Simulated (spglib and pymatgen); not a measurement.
Space group I4mm (No. 107); a = b = 4.162 Å, c = 13.611 Å, α = β = γ = 90.00°

```csv
atom,site,symmetry,x,y,z
Ba,2a,4mm,0.0000,0.0000,0.6366
Ba,2a,4mm,0.0000,0.0000,0.3614
Sc,2a,4mm,0.0000,0.0000,0.9874
O,4b,2mm.,0.0000,0.5000,0.0060
O,2a,4mm,0.0000,0.0000,0.8382
F,2a,4mm,0.0000,0.0000,0.1645
```

Question: Expand the sites to the full conventional cell.

Answer: 14 atoms, in fractional coordinates:

| atom | x | y | z |
|---|---|---|---|
| Ba | 0.0000 | 0.0000 | 0.6366 |
| Ba | 0.5000 | 0.5000 | 0.1366 |
| Ba | 0.0000 | 0.0000 | 0.3614 |
| Ba | 0.5000 | 0.5000 | 0.8614 |
| Sc | 0.0000 | 0.0000 | 0.9874 |
| Sc | 0.5000 | 0.5000 | 0.4874 |
| O | 0.0000 | 0.5000 | 0.0060 |
| O | 0.0000 | 0.5000 | 0.5060 |
| O | 0.5000 | 0.0000 | 0.0060 |
| O | 0.5000 | 0.0000 | 0.5060 |
| O | 0.0000 | 0.0000 | 0.8382 |
| O | 0.5000 | 0.5000 | 0.3382 |
| F | 0.0000 | 0.0000 | 0.1645 |
| F | 0.5000 | 0.5000 | 0.6645 |

Coordinates from mp-1228342 of the Materials Project (computed, not measured). Analysis: spglib and pymatgen, 0.01 Å.
